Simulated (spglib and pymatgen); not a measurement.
```
CELL_PARAMETERS angstrom
      3.98336     0.00000     0.00000
     -1.99168     3.44969     0.00000
      0.00000     0.00000     6.60895
ATOMIC_POSITIONS crystal
  Li 0.00000 0.00000 0.50000
  Yb 0.00000 0.00000 0.00000
  Cu 0.66667 0.33333 0.66421
  Cu 0.33333 0.66667 0.33579
  P  0.66667 0.33333 0.27236
  P  0.33333 0.66667 0.72764
```

Question: Give the reciprocal lattice vectors (with 2π) and the volume of the Brillouin zone.

Answer: rows in 1/Å:
```
1.5774  0.9107  0.0000
0.0000  1.8214  0.0000
0.0000  0.0000  0.9507
```

Zone volume 2.731 Å⁻³.

Question: How many irreducible k-points remain of a Γ-centred 12×12×4 mesh, with time reversal?

Answer: 69 of 576.

Coordinates from mp-1024988 of the Materials Project (computed, not measured). Worked out with spglib and pymatgen to 0.01 Å.
